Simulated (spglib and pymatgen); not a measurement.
Space group P-62m (No. 189); a = 6.5550 Å, b = 6.5550 Å, c = 3.6924 Å, α = 90.00°, β = 90.00°, γ = 120.00°

| atom | site | symmetry | x | y | z |
|---|---|---|---|---|---|
| Hf | 3g | m2m | 0.5815 | 0.5815 | 0.5000 |
| Si | 2c | -6.. | 0.3333 | 0.6667 | 0.0000 |
| Si | 1b | -62m | 0.0000 | 0.0000 | 0.5000 |
| Os | 3f | m2m | 0.2475 | 0.2475 | 0.0000 |

The cell is strained by -3 % along [111]; perpendicular directions and fractional coordinates are kept.

Question: Give the symmetry of the changed crystal and its independent sites.

Answer: Monoclinic, point group m (order 2, from 12), Pearson symbol mS18. (No energy is implied.) Sites in one of the equivalent settings:

Space group Cm (No. 8); a = 6.4062 Å, b = 11.3535 Å, c = 3.6661 Å, α = 90.00°, β = 91.49°, γ = 90.00°

```json
[
 {"atom": "Hf", "site": "4b", "symmetry": "1", "x": "0.2908", "y": "0.2908", "z": "0.5000"},
 {"atom": "Hf", "site": "2a", "symmetry": "m", "x": "0.9185", "y": "0.5000", "z": "0.5000"},
 {"atom": "Si", "site": "4b", "symmetry": "1", "x": "0.0000", "y": "0.3333", "z": "0.0000"},
 {"atom": "Si", "site": "2a", "symmetry": "m", "x": "0.5000", "y": "0.5000", "z": "0.5000"},
 {"atom": "Os", "site": "4b", "symmetry": "1", "x": "0.1238", "y": "0.1238", "z": "0.0000"},
 {"atom": "Os", "site": "2a", "symmetry": "m", "x": "0.7525", "y": "0.0000", "z": "0.0000"}
]
```

Coordinates from mp-1079323 of the Materials Project (computed, not measured). Analysis: spglib and pymatgen, 0.01 Å.
